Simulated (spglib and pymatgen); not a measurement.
Space group Immm (No. 71); a = 4.4208 Å, b = 10.1015 Å, c = 13.1282 Å, α = β = γ = 90.00°

| atom | site | symmetry | x | y | z |
|---|---|---|---|---|---|
| La | 2d | mmm | 0.0000 | 0.5000 | 0.0000 |
| La | 4j | mm2 | 0.5000 | 0.0000 | 0.1833 |
| Al | 2a | mmm | 0.0000 | 0.0000 | 0.0000 |
| Al | 4h | m2m | 0.5000 | 0.2162 | 0.0000 |
| Al | 8l | m.. | 0.0000 | 0.1328 | 0.3344 |
| Al | 8l | m.. | 0.0000 | 0.2260 | 0.1366 |

Q: Do the factor-group analysis of the Γ-point phonons.

A: Point group mmm, 14 atoms in the primitive cell, 42 modes. Γ = 6Ag + 3B1g + 3B2g + 6B3g + 2Au + 8B1u + 8B2u + 6B3u. Acoustic: B1u + B2u + B3u. IR active: 7B1u + 7B2u + 5B3u. Raman active: 6Ag + 3B1g + 3B2g + 6B3g. Silent: 2Au. (Labels as in phonopy's character tables, standard setting.)

Structure: Materials Project mp-16505, relaxed with DFT. Worked out with spglib and pymatgen to 0.01 Å.
